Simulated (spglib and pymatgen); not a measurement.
```cif
data_Cd8Ge8O24
_chemical_formula_sum 'Cd8 Ge8 O24'
_space_group_name_H-M_alt 'C2/c'
_space_group_IT_number 15
_space_group_name_Hall '-C 2yc'
_cell_length_a 10.22657
_cell_length_b 9.69433
_cell_length_c 5.39985
_cell_angle_alpha 90.000
_cell_angle_beta 101.914
_cell_angle_gamma 90.000
loop_
_atom_site_label
_atom_site_type_symbol
_atom_site_symmetry_multiplicity
_atom_site_Wyckoff_symbol
_atom_site_fract_x
_atom_site_fract_y
_atom_site_fract_z
_atom_site_occupancy
Cd1 Cd 4 e 0.00000 0.71060 0.25000 1
Cd2 Cd 4 e 0.00000 0.09571 0.25000 1
Ge1 Ge 8 f 0.20440 0.41042 0.27495 1
O1 O 8 f 0.12490 0.26646 0.13057 1
O2 O 8 f 0.14663 0.55280 0.06273 1
O3 O 8 f 0.12184 0.09342 0.65332 1
```

**Question.** How many optical modes are there at Γ, of which symmetry, and which show in IR and Raman spectra?

**Answer.** Point group 2/m, 20 atoms in the primitive cell, 60 modes. Γ = 14Ag + 16Bg + 14Au + 16Bu. Acoustic: Au + 2Bu. IR active: 13Au + 14Bu. Raman active: 14Ag + 16Bg. Silent: none. (Labels as in phonopy's character tables, standard setting.)

**Question.** State what symmetry allows for the dielectric, piezoelectric and elastic tensors.

**Answer.** 
- Point group = 2/m
- Centre of inversion = yes
- Chiral (Sohncke) group = no
- Spontaneous polarisation = forbidden
- Dielectric tensor = 4 independent; non-zero ε11, ε22, ε33, ε13
- Piezoelectric tensor = all zero
- Elastic tensor = 13 independent; non-zero C11, C12, C13, C15, C22, C23, C25, C33, C35, C44, C46, C55, C66

(Cartesian frame: b along y, a along x; Voigt indices.)

Coordinates from mp-2951 of the Materials Project (computed, not measured). (spglib and pymatgen; tolerance 0.01 Å.)
